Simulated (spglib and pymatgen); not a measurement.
**KAlH$_{4}$ in Pnma**

Space group Pnma (No. 62); a = 8.768 Å, b = 5.720 Å, c = 7.271 Å, α = β = γ = 90.00°

| atom | site | symmetry | x | y | z |
|---|---|---|---|---|---|
| K | 4c | .m. | 0.1765 | 0.2500 | 0.1654 |
| Al | 4c | .m. | 0.0688 | 0.2500 | 0.6794 |
| H | 8d | 1 | 0.0778 | 0.0206 | 0.8108 |
| H | 4c | .m. | 0.2159 | 0.2500 | 0.5443 |
| H | 4c | .m. | 0.0900 | 0.7500 | 0.4340 |

Describe the stacking of atomic layers parallel to (010) and the surface mesh of an ideal cut.

Surface mesh 7.271 Å × 8.768 Å, angle 90.0°, area 63.76 Å². The stacking repeats (up to a lateral shift) every 5.720 Å. Layers (atoms within 0.1 Å grouped), per mesh:

| layer | height (Å) | atoms | gap to next (Å) |
|---|---|---|---|
| 1 | 0.00 | H2 | 0.24 |
| 2 | 0.24 | H2 | 1.31 |
| 3 | 1.55 | Al2 H4 K2 | 1.31 |
| 4 | 2.86 | H2 | 0.24 |
| 5 | 3.10 | H2 | 1.31 |
| 6 | 4.41 | Al2 H4 K2 | 1.31 |

Coordinates from mp-31097 of the Materials Project (computed, not measured). By spglib and pymatgen, symprec 0.01 Å.
